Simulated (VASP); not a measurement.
# AlSe: G0W0 gap of a sheet against vacuum, part 2 of 5

Wanted: the quasiparticle gap of a sheet of AlSe, and how far the repeats disturb it.

VASP 6.6.1, plane waves and PAW; the level of theory is named at each step.

So far. Step 2 (Relaxation): At PBE, with these data sets, the largest force is down to 7.1e-4 eV/Å. The lattice constant was typed and isn't relaxed: the sheet is compressed, by 2.8 N/m.

## (3) Ground state

This step: PBE; plane waves and PAW (Al_GW, Se_GW) (VASP 6.6.1).

The orbitals come from a self-consistent PBE run with a tight EDIFF and a narrow smearing. KPOINTS_OPT adds the bands along a path, which shows whether the mesh holds the band edges.

The input, INCAR:

```
SYSTEM = AlSe
PREC = Accurate
ENCUT = 300
EDIFF = 1E-08
NELM = 100
ISMEAR = 0
SIGMA = 0.01
LREAL = .FALSE.
ALGO = Normal
GGA = PE
NBANDS = 15
LORBIT = 11
LWAVE = .TRUE.
LCHARG = .FALSE.
KPAR = 8
```

The input, POSCAR:

```
AlSe
1.0
    3.6741320000      0.0000000000      0.0000000000
   -1.8370660000      3.1818916489      0.0000000000
    0.0000000000      0.0000000000     12.0000000000
Al Se
2 2
Direct
    0.3333333333      0.6666666667      0.6079443102
    0.3333333333      0.6666666667      0.3920556898
    0.6666666667      0.3333333333      0.7089469542
    0.6666666667      0.3333333333      0.2910530458
```

The input, KPOINTS:

```
Automatic mesh
0
Gamma
9 9 1
0 0 0
```

The input, KPOINTS_OPT:

```
Line mode
12
Line-mode
Reciprocal
  0.00000000   0.00000000   0.00000000 GAMMA
  0.50000000   0.00000000   0.00000000 M

  0.50000000   0.00000000   0.00000000 M
  0.33333333   0.33333333   0.00000000 K

  0.33333333   0.33333333   0.00000000 K
  0.00000000   0.00000000   0.00000000 GAMMA

  0.00000000   0.00000000   0.00000000 GAMMA
  0.00000000   0.00000000   0.50000000 A

  0.00000000   0.00000000   0.50000000 A
  0.50000000   0.00000000   0.50000000 L

  0.50000000   0.00000000   0.50000000 L
  0.33333333   0.33333333   0.50000000 H

  0.33333333   0.33333333   0.50000000 H
  0.00000000   0.00000000   0.50000000 A

  0.50000000   0.00000000   0.50000000 L
  0.50000000   0.00000000   0.00000000 M

  0.33333333   0.33333333   0.00000000 K
  0.33333333   0.33333333   0.50000000 H
```

PAW data sets: Al_GW and Se_GW (PBE family, release 64).

Started as:

```bash
mpirun -np 8 vasp_std
```

Log:

```text
[banner, memory and clock lines left out]
running    8 mpi-ranks, on    1 nodes
 distrk:  each k-point on    1 cores,    8 groups
 distr:  one band on    1 cores,    1 groups

 POSCAR found type information on POSCAR AlSe
 POSCAR found :  2 types and       4 ions
 [... a notice as in an earlier step ...]

 LDA part: xc-table for (Slater+PW92), standard interpolation
 POSCAR, INCAR and KPOINTS ok, starting setup
 FFT: planning ... GRIDC
 FFT: planning ... GRID_SOFT
 FFT: planning ... GRID
 WAVECAR not read
 entering main loop
       N       E                     dE             d eps       ncg     rms          rms(c)
DAV:   1     0.623944125536E+02    0.62394E+02   -0.48104E+03   360   0.607E+02
DAV:   2    -0.113033797292E+02   -0.73698E+02   -0.69871E+02   528   0.136E+02
DAV:   3    -0.174355272753E+02   -0.61321E+01   -0.60953E+01   480   0.422E+01
DAV:   4    -0.176449521910E+02   -0.20942E+00   -0.20936E+00   581   0.859E+00
DAV:   5    -0.176457231910E+02   -0.77100E-03   -0.77096E-03   473   0.574E-01    0.341E+00
DAV:   6    -0.174059459993E+02    0.23978E+00   -0.30618E-01   493   0.267E+00    0.193E+00
DAV:   7    -0.173384526539E+02    0.67493E-01   -0.21654E-01   465   0.224E+00    0.531E-01
DAV:   8    -0.173356188523E+02    0.28338E-02   -0.18462E-02   480   0.744E-01    0.133E-01
DAV:   9    -0.173355568098E+02    0.62042E-04   -0.26845E-03   430   0.320E-01    0.372E-02
DAV:  10    -0.173356297692E+02   -0.72959E-04   -0.52985E-04   416   0.122E-01    0.242E-02
DAV:  11    -0.173357346101E+02   -0.10484E-03   -0.40654E-04   381   0.934E-02    0.129E-02
DAV:  12    -0.173357489956E+02   -0.14386E-04   -0.44194E-05   388   0.413E-02    0.607E-03
DAV:  13    -0.173357495682E+02   -0.57251E-06   -0.75592E-06   486   0.169E-02    0.183E-03
DAV:  14    -0.173357498748E+02   -0.30668E-06   -0.77487E-07   423   0.548E-03    0.575E-04
DAV:  15    -0.173357498911E+02   -0.16279E-07   -0.60653E-08   493   0.141E-03    0.132E-04
DAV:  16    -0.173357498919E+02   -0.75011E-09   -0.65769E-09   362   0.446E-04
   1 F= -.17335750E+02 E0= -.17335750E+02  d E =-.118211E-54
 Start KPOINTS_OPT (optional k-point list driver)
k-point batch [1-12\108]
       N       E                     dE             ncg
DAV:   1    -0.166161825893E+01   -0.25793E+04      360
DAV:   2    -0.911421068704E+03   -0.90976E+03      542
DAV:   3    -0.991108432324E+03   -0.79687E+02      437
DAV:   4    -0.994121986822E+03   -0.30136E+01      568
DAV:   5    -0.994136999219E+03   -0.15012E-01      437
DAV:   6    -0.994137374673E+03   -0.37545E-03      568
DAV:   7    -0.994137376873E+03   -0.21993E-05      472
DAV:   8    -0.994137376949E+03   -0.76489E-07      504
DAV:   9    -0.994137376950E+03   -0.60561E-09      369
[...]
k-point batch [97-108\108]
       N       E                     dE             ncg
DAV:   1    -0.216870683784E+03   -0.62128E+04      360
DAV:   2    -0.103537682737E+04   -0.81851E+03      465
DAV:   3    -0.110822297591E+04   -0.72846E+02      472
DAV:   4    -0.111131927559E+04   -0.30963E+01      596
DAV:   5    -0.111132785909E+04   -0.85835E-02      486
DAV:   6    -0.111132800795E+04   -0.14885E-03      603
DAV:   7    -0.111132800835E+04   -0.39982E-06      479
DAV:   8    -0.111132800835E+04   -0.67926E-08      411
 writing wavefunctions
```

Run time: 12 s. Hardware: 8 MPI ranks of Intel Xeon 6975P-C (Granite Rapids), shared host; peak memory 1.6 GiB.

OUTCAR, selected parts (step 3):

```text
The static configuration has the point symmetry D_3h.

 Found     12 irreducible k-points:

   k-points           NKPTS =     12   k-points in BZ     NKDIM =     12   number of bands    NBANDS=     15

   dimension x,y,z NGX =    24 NGY =   24 NGZ =   70
   dimension x,y,z NGXF=    48 NGYF=   48 NGZF=  140

   ENCUT  =  300.0 eV  22.05 Ry    4.70 a.u.   5.19  5.19 16.95*2*pi/ulx,y,z

   NELECT =      18.0000    total number of electrons

 E-fermi :  -0.0531

 k-point     1 :       0.0000    0.0000    0.0000
  band No.  band energies     occupation
    ...
      5      -0.5167      2.00000
      6      -0.5167      2.00000
      7      -0.4581      2.00000
      8      -0.4581      2.00000
      9      -0.3703      2.00000
     10       3.2568      0.00000
     11       3.9350      0.00000
     12       5.1779      0.00000
     13       5.3949      0.00000
     14       5.3949      0.00000
    ...

 k-point     2 :       0.1111   -0.0000    0.0000
  band No.  band energies     occupation
    ...
      5      -1.3931      2.00000
      6      -1.2988      2.00000
      7      -0.7067      2.00000
      8      -0.6372      2.00000
      9      -0.2407      2.00000
     10       3.9019      0.00000
     11       4.3507      0.00000
     12       4.9446      0.00000
     13       5.4994      0.00000
     14       5.5996      0.00000
    ...

  Total        1.9250838      1.9250838     -0.0802300      0.0000000     -0.0000000      0.0000000
  in kB       21.9856254     21.9856254     -0.9162751      0.0000000     -0.0000000      0.0000000
  external PRESSURE =      14.3516585 kB  Pullay stress =       0.0000000 kB

  energy-cutoff  :      300.00
  volume of cell :      140.29
      direct lattice vectors                 reciprocal lattice vectors
     3.674132000  0.000000000  0.000000000     0.272173128  0.157139229  0.000000000
    -1.837066000  3.181891649  0.000000000     0.000000000  0.314278458  0.000000000
     0.000000000  0.000000000 12.000000000     0.000000000  0.000000000  0.083333333

 POSITION                                       TOTAL-FORCE (eV/Angst)
 -----------------------------------------------------------------------------------
     -0.00000      2.12126      7.29533         0.000000      0.000000     -0.002191
     -0.00000      2.12126      4.70467         0.000000      0.000000      0.002191
      1.83707      1.06063      8.50736        -0.000000      0.000000     -0.000033
      1.83707      1.06063      3.49264        -0.000000      0.000000      0.000033
 -----------------------------------------------------------------------------------
    total drift:                               -0.000001      0.000000      0.000000

  FREE ENERGIE OF THE ION-ELECTRON SYSTEM (eV)
  ---------------------------------------------------
  free  energy   TOTEN  =       -17.3357498919 eV

  energy  without entropy=      -17.3357498919  energy(sigma->0) =      -17.33574989

 total charge
# of ion       s       p       d       tot
------------------------------------------
    1        0.490   0.445   0.067   1.002
    2        0.490   0.445   0.067   1.002
    3        1.447   2.382   0.031   3.860
    4        1.447   2.382   0.031   3.860
--------------------------------------------------
tot          3.874   5.654   0.196   9.724

[... 2 parts as in an earlier step ...]

[... 7 further parts left out ...]
```

Numbers from this step:

```yaml
free_energy_toten: -17.34 eV
fermi_energy: -0.0531 eV
least_gap_on_mesh_and_path: 2.072 eV
least_direct_gap_on_mesh_and_path: 2.726 eV
```

The highest empty bands on the path are converged less tightly, to about 0.1 eV. Electronic bands along the path, in eV, zero at the valence-band top; v1 is the highest filled band, c1 the lowest empty one:

| point | v4 | v3 | v2 | v1 | c1 | c2 | c3 | c4 |
| --- | --- | --- | --- | --- | --- | --- | --- | --- |
| Γ | -0.38 | -0.32 | -0.32 | -0.24 | 3.39 | 4.07 | 5.31 | 5.53 |
| 0.45 of the way | -2.24 | -1.00 | -0.92 | -0.03 | 3.38 | 4.28 | 5.36 | 5.37 |
| M | -1.66 | -1.62 | -1.51 | -0.92 | 2.14 | 3.38 | 3.92 | 4.35 |
| 0.55 of the way | -2.75 | -2.21 | -1.50 | -0.83 | 2.37 | 3.98 | 4.43 | 5.28 |
| K | -3.56 | -2.02 | -1.40 | -0.85 | 2.07 | 4.22 | 4.33 | 5.23 |
| 0.45 of the way | -2.06 | -2.03 | -1.84 | -0.08 | 3.36 | 4.44 | 4.76 | 5.72 |
| Γ | -0.38 | -0.32 | -0.32 | -0.24 | 3.39 | 4.07 | 5.31 | 5.53 |
| 0.45 of the way | -0.38 | -0.32 | -0.32 | -0.22 | 3.33 | 4.08 | 5.24 | 5.53 |
| A | -0.38 | -0.32 | -0.32 | -0.20 | 3.25 | 4.09 | 5.18 | 5.53 |
| 0.45 of the way | -2.25 | -1.00 | -0.92 | -0.01 | 3.41 | 4.21 | 5.26 | 5.51 |
| L | -1.66 | -1.62 | -1.51 | -0.92 | 2.15 | 3.37 | 3.90 | 4.36 |
| 0.55 of the way | -2.75 | -2.21 | -1.51 | -0.83 | 2.38 | 3.96 | 4.45 | 5.27 |
| H | -3.56 | -2.01 | -1.41 | -0.85 | 2.07 | 4.24 | 4.32 | 5.21 |
| 0.45 of the way | -2.07 | -2.03 | -1.84 | -0.07 | 3.38 | 4.54 | 4.75 | 5.67 |
| A | -0.38 | -0.32 | -0.32 | -0.20 | 3.25 | 4.09 | 5.18 | 5.53 |
| jump to L | -1.66 | -1.62 | -1.51 | -0.92 | 2.15 | 3.37 | 3.90 | 4.36 |
| 0.45 of the way | -1.66 | -1.62 | -1.51 | -0.92 | 2.14 | 3.37 | 3.91 | 4.36 |
| M | -1.66 | -1.62 | -1.51 | -0.92 | 2.14 | 3.38 | 3.92 | 4.35 |
| jump to K | -3.56 | -2.02 | -1.40 | -0.85 | 2.07 | 4.22 | 4.33 | 5.23 |
| 0.55 of the way | -3.56 | -2.01 | -1.41 | -0.85 | 2.07 | 4.23 | 4.32 | 5.22 |
| H | -3.56 | -2.01 | -1.41 | -0.85 | 2.07 | 4.24 | 4.32 | 5.21 |

The cell has a gap of 2.07 eV on mesh and path; the in-plane stress times the cell height is +2.6 N/m (compression positive), so the typed lattice constant isn't this level's equilibrium. Spin-orbit coupling is left out, which can shift or reorder these edges.

## (4) Empty bands, box 12 Å

ALGO = Exact makes the empty bands from the converged ground state in one step. LOPTICS writes the k-derivatives of the orbitals (WAVEDER), which give the long-wavelength limit of the screening.

The input, INCAR:

```
SYSTEM = AlSe
PREC = Accurate
ENCUT = 300
ISMEAR = 0
SIGMA = 0.01
LREAL = .FALSE.
GGA = PE
NBANDS = 272
ALGO = Exact
NELM = 1
LWAVE = .TRUE.
LCHARG = .FALSE.
LOPTICS = .TRUE.
NEDOS = 1000
CSHIFT = 0.1
```

POSCAR is that of step 3.

KPOINTS is that of step 3.

Started as:

```bash
mpirun -np 8 vasp_std
```

Log:

```text
[banner, memory and clock lines left out]
running    8 mpi-ranks, on    1 nodes
 distrk:  each k-point on    8 cores,    1 groups
 distr:  one band on    1 cores,    8 groups

 POSCAR found type information on POSCAR AlSe
 POSCAR found :  2 types and       4 ions
 [... a notice as in an earlier step ...]

 LDA part: xc-table for (Slater+PW92), standard interpolation
 found WAVECAR, reading the header
  number of bands has changed, file:    15 present:   272
  trying to continue reading WAVECAR, but it might fail
 POSCAR, INCAR and KPOINTS ok, starting setup
 FFT: planning ... GRIDC
 FFT: planning ... GRID_SOFT
 FFT: planning ... GRID
 reading WAVECAR
 random initialization beyond band           15
 the WAVECAR file was read successfully
 initial charge from wavefunction
 entering main loop
       N       E                     dE             d eps       ncg     rms          rms(c)
DIA:   1    -0.173357498897E+02   -0.17336E+02    0.00000E+00     0   0.000E+00
   1 F= -.17335750E+02 E0= -.17335750E+02  d E =-.157636E-83
 writing wavefunctions
 optical routines
 imaginary and real dielectric function
 recalculating local potential from charge density
 direction            1
 direction            2
 direction            3
```

It took 18 s on 8 MPI ranks; peak memory 2 GiB; 2.3 min of CPU time.

Parts of OUTCAR (step 4):

```text
The static configuration has the point symmetry D_3h.

 Found     12 irreducible k-points:

   k-points           NKPTS =     12   k-points in BZ     NKDIM =     12   number of bands    NBANDS=    272

   NELECT =      18.0000    total number of electrons

 E-fermi :  -0.0260

 k-point     3 :       0.2222   -0.0000    0.0000
  band No.  band energies     occupation
    ...
      5      -2.7313      2.00000
      6      -2.3580      2.00000
      7      -1.1182      2.00000
      8      -1.0301      2.00000
      9      -0.1628      2.00000
     10       3.2938      0.00000
     11       4.1657      0.00000
     12       5.2488      0.00000
     13       5.2596      0.00000
     14       5.7609      0.00000
    ...

 k-point     4 :       0.3333    0.0000    0.0000
  band No.  band energies     occupation
    ...
      5      -3.3003      2.00000
      6      -2.1798      2.00000
      7      -1.5051      2.00000
      8      -1.4040      2.00000
      9      -0.3550      2.00000
     10       2.3836      0.00000
     11       3.6797      0.00000
     12       4.5299      0.00000
     13       4.6085      0.00000
     14       5.5894      0.00000
    ...

  Total        1.9247021      1.9247021     -0.0807859      0.0000000      0.0000000      0.0000000
  in kB       21.9812671     21.9812671     -0.9226246      0.0000000      0.0000000      0.0000000
  external PRESSURE =      14.3466365 kB  Pullay stress =       0.0000000 kB

 POSITION                                       TOTAL-FORCE (eV/Angst)
 -----------------------------------------------------------------------------------
     -0.00000      2.12126      7.29533         0.000000      0.000000     -0.002197
     -0.00000      2.12126      4.70467         0.000000      0.000000      0.002197
      1.83707      1.06063      8.50736        -0.000000     -0.000000     -0.000060
      1.83707      1.06063      3.49264        -0.000000      0.000000      0.000060
 -----------------------------------------------------------------------------------
    total drift:                               -0.000001      0.000000      0.000000

  FREE ENERGIE OF THE ION-ELECTRON SYSTEM (eV)
  ---------------------------------------------------
  free  energy   TOTEN  =       -17.3357498897 eV

  energy  without entropy=      -17.3357498897  energy(sigma->0) =      -17.33574989

 plasma frequency squared (from intraband transitions) (eV^2)
  --------------------------------------------------------------------------------------
       0.000      -0.000       0.000
      -0.000       0.000      -0.000
       0.000      -0.000       0.000

[... 9 parts as in an earlier step ...]

[... 3 further parts left out ...]
```

The gap is read on the k-mesh alone, so it is an upper bound where the band edges lie off the mesh.

This step gave:

| Quantity | Value |
| --- | --- |
| gap on the k-mesh | 2.100 eV |
| least direct gap on the k-mesh | 2.739 eV |

WAVECAR now holds 272 bands for 18 electrons.

[end of part 2 of 5]

[Lines on the potential files, build, host, timing and source positions are cut from VASP's logs without a mark.]

[Logs are printed without paths, hosts, clocks, repeated set-up lines and the standing remarks that a program may print on its own settings, such as how far it seeks lower states.]

[Hosts, paths, dates, database ids (printed as entryN), source tags and the programs' standing remarks are cut or masked in the printed files.]

[Pressures printed for these runs are not shown converged in the cutoff: they can be off by several GPa and have the wrong sign.]

[In band tables of VASP the shares of atoms and orbitals are scaled to a sum of 1 inside the atoms' spheres.]
